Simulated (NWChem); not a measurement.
```csv
,SMILES,formula,geometry optimised at
A,CO/C(F)=C/F,C3H4F2O,B3LYP/6-31G* (spherical d)
B,C1=CSCC1,C4H6S,B3LYP/6-31G* (spherical d)
C,C#CCCS,C4H6S,B3LYP/6-31G* (spherical d)
D,F[Si](C#C)(F)N,C2H3F2NSi,B3LYP/6-31G* (spherical d)
```

Q: Rank by solvation free energy in water, lowest first, as NWChem gives it at B3LYP/6-31G* with SMD on gas-phase geometries. Flexible species stand in one conformer each, which need not be the lowest.

A: C (-3.4 kcal/mol), D (-2.6 kcal/mol), B (-1.4 kcal/mol), A (0.7 kcal/mol)
